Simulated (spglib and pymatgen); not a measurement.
Space group R-3, hexagonal axes (No. 148); a = b = 4.8975 Å, c = 16.0563 Å, α = β = 90.00°, γ = 120.00°

| atom | site | symmetry | x | y | z |
|---|---|---|---|---|---|
| Ho | 3a | -3. | 0.0000 | 0.0000 | 0.0000 |
| Sc | 3b | -3. | 0.0000 | 0.0000 | 0.5000 |
| B | 6c | 3. | 0.0000 | 0.0000 | 0.2454 |
| O | 18f | 1 | 0.0181 | 0.2921 | 0.2468 |

All Sc atoms are moved by 0.15 Å along [010], the rest is kept.

Task: What space group results, and how do the sites split?

Result: Triclinic, point group 1 (order 1, from 6), Pearson symbol aP10. Sites in one of the equivalent settings:

Space group P1 (No. 1); a = b = 4.8975 Å, c = 6.0531 Å, α = β = 66.14°, γ = 60.00°

```json
[
 {"atom": "Ho", "site": "1a", "symmetry": "1", "x": "0.0000", "y": "0.0000", "z": "0.0000"},
 {"atom": "Sc", "site": "1a", "symmetry": "1", "x": "0.5000", "y": "0.4694", "z": "0.5000"},
 {"atom": "B", "site": "1a", "symmetry": "1", "x": "0.2454", "y": "0.2454", "z": "0.2637"},
 {"atom": "B", "site": "1a", "symmetry": "1", "x": "0.7546", "y": "0.7546", "z": "0.7363"},
 {"atom": "O", "site": "1a", "symmetry": "1", "x": "0.2649", "y": "0.9546", "z": "0.2597"},
 {"atom": "O", "site": "1a", "symmetry": "1", "x": "0.7351", "y": "0.0454", "z": "0.7403"},
 {"atom": "O", "site": "1a", "symmetry": "1", "x": "0.5208", "y": "0.2649", "z": "0.2597"},
 {"atom": "O", "site": "1a", "symmetry": "1", "x": "0.4792", "y": "0.7351", "z": "0.7403"},
 {"atom": "O", "site": "1a", "symmetry": "1", "x": "0.9546", "y": "0.5208", "z": "0.2597"},
 {"atom": "O", "site": "1a", "symmetry": "1", "x": "0.0454", "y": "0.4792", "z": "0.7403"}
]
```

The structure is the DFT-relaxed one (GGA, GGA+U or r2SCAN) of Materials Project entry mp-1223873. Analysis: spglib and pymatgen, 0.01 Å.
